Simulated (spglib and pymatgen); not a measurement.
# TmSnPt: one structure

A powder of TmSnPt is hexagonal.

Simulated powder pattern, Cu Kα, λ = 1.54184 Å (kinematic, ideal powder, no thermal factors, no anomalous dispersion; the 18 strongest lines at most, above 1 %, up to 2θ = 90°):

```json
[
 {"2θ (°)": "23.97", "I/Imax (%)": "13"},
 {"2θ (°)": "26.43", "I/Imax (%)": "10"},
 {"2θ (°)": "33.07", "I/Imax (%)": "87"},
 {"2θ (°)": "35.98", "I/Imax (%)": "100"},
 {"2θ (°)": "36.99", "I/Imax (%)": "32"},
 {"2θ (°)": "42.16", "I/Imax (%)": "50"},
 {"2θ (°)": "43.70", "I/Imax (%)": "37"},
 {"2θ (°)": "45.81", "I/Imax (%)": "28"},
 {"2θ (°)": "51.23", "I/Imax (%)": "10"},
 {"2θ (°)": "56.60", "I/Imax (%)": "11"},
 {"2θ (°)": "60.28", "I/Imax (%)": "15"},
 {"2θ (°)": "64.00", "I/Imax (%)": "29"},
 {"2θ (°)": "66.66", "I/Imax (%)": "8.3"},
 {"2θ (°)": "67.79", "I/Imax (%)": "35"},
 {"2θ (°)": "76.58", "I/Imax (%)": "7.8"},
 {"2θ (°)": "78.14", "I/Imax (%)": "13"},
 {"2θ (°)": "78.27", "I/Imax (%)": "11"},
 {"2θ (°)": "84.65", "I/Imax (%)": "9.0"}
]
```

### Question
What lattice and cell parameters give these lines?

### Answer
Centring P, a = 7.4247 Å, b = 7.4247 Å, c = 3.9616 Å, α = 90.00°, β = 90.00°, γ = 120.00°. Lines: 23.97° (1 1 -2 0), 26.43° (1 0 -1 1), 33.07° (1 1 -2 1), 35.98° (2 0 -2 1), 36.99° (2 1 -3 0), 42.16° (3 0 -3 0), 43.70° (2 1 -3 1), 45.81° (0002), 51.23° (3 1 -4 0), 56.60° (3 1 -4 1), 60.28° (2 1 -3 2), 64.00° (3 0 -3 2), 66.66° (4 1 -5 0), 67.79° (3 2 -5 1), 76.58° (1 1 -2 3), 78.14° (5 0 -5 1), 78.27° (2 0 -2 3), 84.65° (4 1 -5 2). The structure behind the pattern has space group P-62m (No. 189); the lines alone need not fix it.

Structure: Materials Project mp-1080806, relaxed with DFT. Analysis: spglib and pymatgen, 0.01 Å.
